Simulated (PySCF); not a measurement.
**Computed properties of C2H3BF2O, SMILES FB1OC[C@H]1F**

C2H3BF2O, SMILES FB1OC[C@H]1F. Geometry optimised at B3LYP-D3(BJ)/def2-SVP. The structure was generated by enumeration; whether it is a known compound was not checked. The values are those of a single conformer. All values are computed for the isolated molecule unless a solvent is named; none is compared with measurement here.

**Structure.** All 21 harmonic modes at B3LYP-D3(BJ)/def2-SVP (PySCF) are real, so it is a minimum. With heavy atoms numbered as in [F:1][B:2]1[O:3][CH2:4][C@H:5]1[F:6], the shortest bond between them is F1–B2 at 1.314 Å and the longest B2–C5 at 1.600 Å.

**Vibrations.** The strongest infrared lines (harmonic, unscaled, degenerate partners summed) lie at 1552 cm⁻¹ (368 km/mol, B 63 %, H 13 %, F 11 %), 958 cm⁻¹ (72 km/mol, C 48 %, O 37 %, H 13 %), 1142 cm⁻¹ (69 km/mol, C 36 %, H 32 %, F 19 %). The softest mode is at 145 cm⁻¹ and the zero-point energy is 36.9 kcal/mol.

**Electronic structure.** PBE0/def2-TZVP (PySCF) places the frontier levels at -8.80 and -0.27 eV, a gap of 8.53 eV, and gives a dipole moment of 2.11 D and a mean polarisability of 37.6 bohr³. PBE/def2-TZVP (PySCF) at the same geometry gives -7.17 and -1.32 eV, so its gap is 2.68 eV narrower. An orbital gap is neither the optical nor the fundamental gap.

**Excitations.** TDDFT-ωB97X/def2-SVPD (PySCF) has S1 at 7.14 eV (174 nm, f = 0.008, weak); the most intense of the 10 singlets computed lies at 9.99 eV (f = 0.04). T1 (TDA) is at 6.38 eV. TDDFT-PBE/def2-SVPD (PySCF) puts S1 at 6.16 eV. No vertical singlet excitation falls in the visible range (under 3.1 eV).

**NMR.** GIAO shifts at HF/pcSseg-1 (PySCF) (non-relativistic, atoms alike by connectivity averaged): ¹³C from 68.5 to 78.6 ppm against TMS; ¹H from 4.7 to 5.1 ppm against TMS; ¹⁹F from -217.6 to -61.5 ppm against CFCl3; ¹¹B at 16.9 ppm against BF3.
